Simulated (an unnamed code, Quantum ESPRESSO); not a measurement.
# Screening and band shifts of Ga2O2, 1 layer, part 2 of 6

Aim: how Ga2O2, 1 layer screens a field along its normal, and what the field does to its bands.

Quantum ESPRESSO 7.5; plane-wave DFT, PBE, GBRV ultrasoft pseudopotentials; geometry and cross-check by the unnamed code with PAW datasets.

So far: Starting point; Geometry from the unnamed code.

### Step 3. Self-consistent run: no field

The zero-field run is the reference. tefield and dipfield are on already, so that all runs share k-points and boundary.

Level of this step: plane-wave DFT, PBE, GBRV ultrasoft pseudopotentials (Quantum ESPRESSO 7.5).

Input file f0.in:

```
&control
  prefix = 'f0'
  outdir = './out'
  pseudo_dir = './pseudo'
  calculation = 'scf'
  tprnfor = .true.
  tefield = .true.
  dipfield = .true.
/
&system
  ibrav = 0
  nat = 4
  ntyp = 2
  ecutwfc = 40
  ecutrho = 200
  occupations = 'smearing'
  smearing = 'fd'
  degauss = 0.004
  edir = 3
  emaxpos = 0.97
  eopreg = 0.04
  eamp = 0.0
/
&electrons
  conv_thr = 1e-09
  mixing_beta = 0.4
  electron_maxstep = 120
  mixing_mode = 'plain'
/
ATOMIC_SPECIES
  O   15.9990  o_pbe_v1.2.uspp.F.UPF
  Ga  69.7230  ga_pbe_v1.4.uspp.F.UPF
CELL_PARAMETERS angstrom
  3.09854417029834 -0.00000000000000 -0.00000000000000
  -1.54927208514917 2.68341796622654 -0.00000000000000
  -0.00000000000000 -0.00000000000000 21.09983285910000
ATOMIC_POSITIONS crystal
  O   0.333333333333 0.666666666667 0.405902183692
  Ga  0.000000000000 -0.000000000000 0.440653283074
  Ga  -0.000000000000 -0.000000000000 0.559346322207
  O   0.333333333333 0.666666666667 0.594098211026
K_POINTS automatic
  12 12 1 0 0 0
```

Run with:

```console
$ OMP_NUM_THREADS=1 mpirun -n 4 pw.x -nk 4 -in f0.in > f0.out
```

Output:

```text
Program PWSCF v.7.5 starts
[citation notice left out]

     Parallel version (MPI & OpenMP), running on       4 processor cores
     Number of MPI processes:                 4
     Threads/MPI process:                     1

     MPI processes distributed on     1 nodes
[...]
Current dimensions of program PWSCF are:
     Max number of different atomic species (ntypx) = 10
     Max number of k-points (npk) =  40000
     Max angular momentum in pseudopotentials (lmaxx) =  4
     Presently no symmetry can be used with electric field

     K-points division:     npool     =       4
     Subspace diagonalization in iterative solution of the eigenvalue problem:
     a serial algorithm will be used

     G-vector sticks info
     --------------------
     sticks:   dense  smooth     PW     G-vecs:    dense   smooth      PW
     Sum         475     379    121                56573    40475    8013

     Using Slab Decomposition

     bravais-lattice index     =            0
     lattice parameter (alat)  =       5.8554  a.u.
     unit-cell volume          =    1183.9180 (a.u.)^3
     number of atoms/cell      =            4
     number of atomic types    =            2
     number of electrons       =        50.00
     number of Kohn-Sham states=           30
     kinetic-energy cutoff     =      40.0000  Ry
     charge density cutoff     =     200.0000  Ry
     scf convergence threshold =      1.0E-09
     mixing beta               =       0.4000
     number of iterations used =            8  plain     mixing
     Exchange-correlation=  SLA  PW   PBX  PBC
                           (   1   4   3   4   0   0   0)

     celldm(1)=   5.855400  celldm(2)=   0.000000  celldm(3)=   0.000000
     celldm(4)=   0.000000  celldm(5)=   0.000000  celldm(6)=   0.000000

     crystal axes: (cart. coord. in units of alat)
               a(1) = (   1.000000  -0.000000  -0.000000 )
               a(2) = (  -0.500000   0.866025  -0.000000 )
               a(3) = (  -0.000000  -0.000000   6.809596 )

     reciprocal axes: (cart. coord. in units 2 pi/alat)
               b(1) = (  1.000000  0.577350  0.000000 )
               b(2) = (  0.000000  1.154701  0.000000 )
               b(3) = (  0.000000  0.000000  0.146852 )

     PseudoPot. # 1 for O  read from file:
     ./pseudo/o_pbe_v1.2.uspp.F.UPF
     Pseudo is Ultrasoft + core correction, Zval =  6.0
     Generated by new atomic code, or converted to UPF format
     Using radial grid of  737 points,  5 beta functions with:
                l(1) =   0
                l(2) =   0
                l(3) =   1
                l(4) =   1
                l(5) =   2
     Q(r) pseudized with  8 coefficients,  rinner =    0.900   0.900   0.900
                                                       0.900   0.900

     PseudoPot. # 2 for Ga read from file:
     ./pseudo/ga_pbe_v1.4.uspp.F.UPF
     Pseudo is Ultrasoft + core correction, Zval = 19.0
     Generated by new atomic code, or converted to UPF format
     Using radial grid of  871 points,  6 beta functions with:
                l(1) =   0
                l(2) =   0
                l(3) =   1
                l(4) =   1
                l(5) =   2
                l(6) =   2
     Q(r) pseudized with  8 coefficients,  rinner =    1.250   1.250   1.250
                                                       1.250   1.250

     atomic species   valence    mass     pseudopotential
     O                 6.00    15.99900     O ( 1.00)
     Ga               19.00    69.72300     Ga( 1.00)

     No symmetry found

   Cartesian axes

     site n.     atom                  positions (alat units)
         1        O      tau(   1) = (  -0.0000000   0.5773503   2.7640297  )
         2        Ga     tau(   2) = (   0.0000000  -0.0000000   3.0006707  )
         3        Ga     tau(   3) = (   0.0000000   0.0000000   3.8089223  )
         4        O      tau(   4) = (  -0.0000000   0.5773503   4.0455686  )

     number of k points=    74  Fermi-Dirac smearing, width (Ry)=  0.0040
                       cart. coord. in units 2pi/alat
        k(    1) = (   0.0000000   0.0000000   0.0000000), wk =   0.0138889
        k(    2) = (   0.0000000   0.0962250   0.0000000), wk =   0.0277778
        k(    3) = (   0.0000000   0.1924501   0.0000000), wk =   0.0277778
        k(    4) = (   0.0000000   0.2886751   0.0000000), wk =   0.0277778
        k(    5) = (   0.0000000   0.3849002   0.0000000), wk =   0.0277778
        k(    6) = (   0.0000000   0.4811252   0.0000000), wk =   0.0277778
        k(    7) = (   0.0000000  -0.5773503   0.0000000), wk =   0.0138889
        k(    8) = (   0.0833333   0.0481125   0.0000000), wk =   0.0277778
        k(    9) = (   0.0833333   0.1443376   0.0000000), wk =   0.0277778
        k(   10) = (   0.0833333   0.2405626   0.0000000), wk =   0.0277778
[...]
k(   74) = (  -0.5000000  -0.8660254   0.0000000), wk =   0.0138889

     Dense  grid:    56573 G-vectors     FFT dimensions: (  27,  27, 180)

     Smooth grid:    40475 G-vectors     FFT dimensions: (  24,  24, 162)

     Check: negative core charge=   -0.000001

     Initial potential from superposition of free atoms

     starting charge      48.0000, renormalised to      50.0000

     negative rho (up, down):  2.817E-03 0.000E+00

     Adding external electric field

     Computed dipole along edir(3) :
        Dipole               -0.0000 Ry au,         -0.0000 Debye
        Dipole field         -0.0000 Ry au,

        Potential amp.        0.0000 Ry
        Total length         38.2780 bohr

     Starting wfcs are   32 randomized atomic wfcs

     Self-consistent Calculation

     iteration #  1     ecut=    40.00 Ry     beta= 0.40
     Davidson diagonalization with overlap
     ethr =  1.00E-02,  avg # of iterations =  7.1

     negative rho (up, down):  1.562E-03 0.000E+00

     Adding external electric field

     Computed dipole along edir(3) :
        Dipole                0.0000 Ry au,          0.0001 Debye
        Dipole field          0.0000 Ry au,

        Potential amp.       -0.0000 Ry
        Total length         38.2780 bohr

     total energy              =    -892.68076082 Ry
     estimated scf accuracy    <       8.19466126 Ry

     iteration #  2     ecut=    40.00 Ry     beta= 0.40
[...]
negative rho (up, down):  7.099E-04 0.000E+00

[...]
Dipole               -0.0006 Ry au,         -0.0014 Debye
[...]
total energy              =    -895.40618988 Ry
     estimated scf accuracy    <       0.01631985 Ry

     iteration #  5     ecut=    40.00 Ry     beta= 0.40
[...]
negative rho (up, down):  6.096E-04 0.000E+00

[...]
Dipole                0.0020 Ry au,          0.0050 Debye
[...]
total energy              =    -895.40841331 Ry
     estimated scf accuracy    <       0.00403419 Ry

     iteration #  6     ecut=    40.00 Ry     beta= 0.40
[...]
negative rho (up, down):  5.507E-04 0.000E+00

[...]
Dipole               -0.0031 Ry au,         -0.0078 Debye
[...]
total energy              =    -895.40936129 Ry
     estimated scf accuracy    <       0.00026013 Ry

     iteration #  7     ecut=    40.00 Ry     beta= 0.40
[...]
c_bands:  1 eigenvalues not converged
[...]
negative rho (up, down):  5.166E-04 0.000E+00

[...]
Dipole                0.0005 Ry au,          0.0012 Debye
[...]
total energy              =    -895.40941959 Ry
     estimated scf accuracy    <       0.00011486 Ry

     iteration #  8     ecut=    40.00 Ry     beta= 0.40
[...]
negative rho (up, down):  4.977E-04 0.000E+00

[...]
Dipole               -0.0000 Ry au,         -0.0000 Debye
[...]
total energy              =    -895.40940598 Ry
     estimated scf accuracy    <       0.00003524 Ry

     iteration #  9     ecut=    40.00 Ry     beta= 0.40
[...]
negative rho (up, down):  4.856E-04 0.000E+00

[...]
Dipole               -0.0000 Ry au,         -0.0001 Debye
[...]
total energy              =    -895.40941655 Ry
     estimated scf accuracy    <       0.00000649 Ry

     iteration # 10     ecut=    40.00 Ry     beta= 0.40
[...]
negative rho (up, down):  4.785E-04 0.000E+00

[...]
Dipole               -0.0000 Ry au,         -0.0000 Debye
[...]
total energy              =    -895.40941784 Ry
     estimated scf accuracy    <       0.00000008 Ry

     iteration # 11     ecut=    40.00 Ry     beta= 0.40
[...]
negative rho (up, down):  4.743E-04 0.000E+00

[...]
Dipole               -0.0000 Ry au,         -0.0000 Debye
[...]
total energy              =    -895.40941786 Ry
     estimated scf accuracy    <       0.00000004 Ry

     iteration # 12     ecut=    40.00 Ry     beta= 0.40
[...]
negative rho (up, down):  4.718E-04 0.000E+00

[...]
Dipole               -0.0000 Ry au,         -0.0000 Debye
[...]
total energy              =    -895.40941787 Ry
     estimated scf accuracy    <          1.7E-09 Ry

     iteration # 13     ecut=    40.00 Ry     beta= 0.40
[...]
negative rho (up, down):  4.681E-04 0.000E+00

[...]
Dipole               -0.0000 Ry au,         -0.0000 Debye
[...]
End of self-consistent calculation

          k = 0.0000 0.0000 0.0000 (  5007 PWs)   bands (ev):

   -95.2883 -95.2883 -95.2871 -95.2871 -95.2653 -95.2544 -20.9426 -20.8742
   -15.9607 -15.9607 -15.9228 -15.9228 -15.8463 -15.6957 -15.6957 -15.5629
   -15.5629 -15.4734  -8.8944  -5.6487  -4.3346  -4.3346  -4.2964  -4.2964
    -2.9396  -0.7468   2.1826   4.1393   4.2202   4.9145

          k = 0.0000 0.0962 0.0000 (  4999 PWs)   bands (ev):

   -95.2884 -95.2884 -95.2872 -95.2872 -95.2653 -95.2543 -20.9027 -20.8376
   -15.9591 -15.9466 -15.9091 -15.9081 -15.8278 -15.7018 -15.6961 -15.5757
   -15.5644 -15.4497  -8.8057  -5.6679  -4.7027  -4.6451  -4.4125  -4.3682
    -2.7978  -0.3486   2.4511   4.2882   4.3444   5.0599

          k = 0.0000 0.1925 0.0000 (  5024 PWs)   bands (ev):

   -95.2887 -95.2884 -95.2878 -95.2873 -95.2655 -95.2543 -20.7940 -20.7376
   -15.9461 -15.9101 -15.8680 -15.8660 -15.7878 -15.7050 -15.6951 -15.5947
   -15.5676 -15.3975  -8.5860  -6.0226  -5.4398  -5.0595  -4.6211  -4.5603
    -2.5883   0.5020   3.0518   4.7043   4.7334   5.4841

          k = 0.0000 0.2887 0.0000 (  5044 PWs)   bands (ev):

   -95.2894 -95.2887 -95.2885 -95.2875 -95.2655 -95.2543 -20.6466 -20.6019
   -15.9209 -15.8675 -15.8142 -15.8014 -15.7808 -15.6849 -15.6362 -15.5949
   -15.5701 -15.3313  -8.4293  -6.8940  -6.0431  -4.9950  -4.8965  -4.8139
    -2.4458   1.4180   3.0030   4.7103   5.2282   5.4730

          k = 0.0000 0.3849 0.0000 (  5068 PWs)   bands (ev):

   -95.2901 -95.2893 -95.2887 -95.2879 -95.2655 -95.2541 -20.5016 -20.4680
   -15.9023 -15.8389 -15.7913 -15.7633 -15.7580 -15.6590 -15.5682 -15.5470
   -15.4942 -15.2528  -8.6454  -7.7687  -6.0725  -5.1624  -5.0587  -4.8063
    -2.4124   1.8182   2.2229   5.2583   5.2902   6.4171

          k = 0.0000 0.4811 0.0000 (  5074 PWs)   bands (ev):

   -95.2904 -95.2897 -95.2888 -95.2880 -95.2655 -95.2540 -20.3978 -20.3716
   -15.9003 -15.8279 -15.7915 -15.7499 -15.7303 -15.6289 -15.5617 -15.4808
   -15.3434 -15.1691  -9.0556  -8.4004  -5.6836  -5.3519  -5.2331  -4.6430
    -2.5172   0.8806   2.8349   4.6436   5.8071   7.2471

[...]
the Fermi energy is    -1.4486 ev

!    total energy              =    -895.40941787 Ry
     estimated scf accuracy    <          7.4E-11 Ry
     smearing contrib. (-TS)   =      -0.00000000 Ry
     internal energy E=F+TS    =    -895.40941787 Ry

     The total energy is F=E-TS. E is the sum of the following terms:
     one-electron contribution =   -4683.08904227 Ry
     hartree contribution      =    2344.99580532 Ry
     xc contribution           =    -111.81460375 Ry
     ewald contribution        =    1554.49842283 Ry
     electric field correction =       0.00000000 Ry

     convergence has been achieved in  13 iterations

     negative rho (up, down):  4.681E-04 0.000E+00

     Forces acting on atoms (cartesian axes, Ry/au):

     atom    1 type  1   force =     0.00000001    0.00000006   -0.00180161
     atom    2 type  2   force =    -0.00000005   -0.00000003    0.00151684
     atom    3 type  2   force =     0.00000001   -0.00000008   -0.00151512
     atom    4 type  1   force =     0.00000003    0.00000005    0.00179989

     Total force =     0.003329     Total SCF correction =     0.000126

[...]
=------------------------------------------------------------------------------=
   JOB DONE.
=------------------------------------------------------------------------------=
```

Hardware: 4 MPI ranks of Intel Xeon Platinum 8488C (Sapphire Rapids), shared host.

This step gave:

```
free energy                          : -12182.6658 eV
Fermi energy                         : -1.449 eV
dipole along the normal              : 0 e·Å
valence top, on the run's zero       : -2.354 eV
conduction bottom, on the run's zero : -0.7468 eV
gap by band count                    : 1.607 eV
```

The run needed 13 iterations to bring the estimated error under 1e-09 Ry; the largest force on any atom, held or free, is 0.05 eV/Å.

### Step 4. Potential by pp.x

The vacuum level is read from the electrostatic potential (plot_num = 11), averaged over planes.

Input file f0.pot.in:

```
&inputpp
  prefix = 'f0'
  outdir = './out'
  filplot = 'f0.pot.dat'
  plot_num = 11
/
```

Run with:

```console
$ OMP_NUM_THREADS=1 mpirun -n 4 pp.x -in f0.pot.in > f0.pot.out
```

Read from the output:

| Item | Value |
| --- | --- |
| slope of the potential above | 1.39e-5 eV/Å |
| upper vacuum line continued to the top atoms, over the valence top | 6.942 eV |
| slope of the potential below | -3.07e-5 eV/Å |
| lower vacuum line continued to the bottom atoms, over the valence top | 6.942 eV |
| vacuum level at the upper face over the valence top of the mesh | 6.942 eV |
| vacuum level at the lower face over the valence top of the mesh | 6.942 eV |

The vacuum is flat to 0.1 meV/Å, so its level is well defined. Inside the slab the curve depends on the local part of the pseudopotentials; only the vacuum level has a meaning of its own.

[end of part 2 of 6]

[Logs are printed without paths, hosts, clocks, repeated set-up lines and the standing remarks that a program may print on its own settings, such as how far it seeks lower states.]

[Hosts, paths, dates, database ids (printed as entryN), source tags and the programs' standing remarks are cut or masked in the printed files.]

[Maps of the electrostatic potential energy from the unnamed code leave out the sawtooth potential of an applied field or a dipole correction, so their vacuum need not be flat; planar profiles and work functions include it.]
